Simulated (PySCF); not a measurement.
Gas-phase reaction: Ga(OH)3 + 4 H → GaH + 3 H2O

Method: PySCF energies (xtb for GFN2) plus ideal-gas RRHO corrections (1 bar). † marks an energy on the PBE0/def2-TZVP geometry and frequencies; other levels use their own. MP2 freezes the core. 6-31G* has spherical d functions here. Open shells (unrestricted): H (multiplicity 2); the rest are closed-shell singlets. GFN2 has no spin-polarisation term. Ga: all electrons, no relativistic terms. Ga(OH)3, GaH: computed as isolated molecules; such fragments, hydroxides, amides, oligomers or adducts are transient or little studied in the gas. MP2 isn't extrapolated to the basis-set limit; its ΔH°(298 K) is -484.1 kJ in def2-SVP and -542.4 kJ in def2-TZVPP. The harmonic model lacks anharmonicity and excited electronic states, which grow with temperature; levels with a mode under 35 cm⁻¹ are left out.

ΔH° and ΔS° at 298 K: BLYP/def2-TZVP† -651 kJ, -9 J/K; GFN2-xTB -727 kJ, -15 J/K; HF/6-31G* -416 kJ, -6 J/K; M06-2X/def2-TZVP† -578 kJ, -9 J/K; MP2/def2-TZVPP† -542 kJ, -9 J/K; LDA/def2-TZVP† -631 kJ, -9 J/K.

Q: With the heat capacities included, give log10 K (1 bar) at 800, 1000, 1600, 1800, 2000 K from BLYP/def2-TZVP†, GFN2-xTB, HF/6-31G*, M06-2X/def2-TZVP†, MP2/def2-TZVPP†, LDA/def2-TZVP†.

A: 
```json
[
 {"T (K)": "800", "BLYP/def2-TZVP†": "41.0", "GFN2-xTB": "45.5", "HF/6-31G*": "25.8", "M06-2X/def2-TZVP†": "36.2", "MP2/def2-TZVPP†": "33.9", "LDA/def2-TZVP†": "39.6"},
 {"T (K)": "1000", "BLYP/def2-TZVP†": "32.0", "GFN2-xTB": "35.6", "HF/6-31G*": "19.9", "M06-2X/def2-TZVP†": "28.2", "MP2/def2-TZVPP†": "26.3", "LDA/def2-TZVP†": "30.9"},
 {"T (K)": "1600", "BLYP/def2-TZVP†": "18.2", "GFN2-xTB": "20.3", "HF/6-31G*": "10.6", "M06-2X/def2-TZVP†": "15.8", "MP2/def2-TZVPP†": "14.6", "LDA/def2-TZVP†": "17.5"},
 {"T (K)": "1800", "BLYP/def2-TZVP†": "15.5", "GFN2-xTB": "17.3", "HF/6-31G*": "8.9", "M06-2X/def2-TZVP†": "13.4", "MP2/def2-TZVPP†": "12.4", "LDA/def2-TZVP†": "14.9"},
 {"T (K)": "2000", "BLYP/def2-TZVP†": "13.4", "GFN2-xTB": "15.0", "HF/6-31G*": "7.4", "M06-2X/def2-TZVP†": "11.5", "MP2/def2-TZVPP†": "10.5", "LDA/def2-TZVP†": "12.8"}
]
```
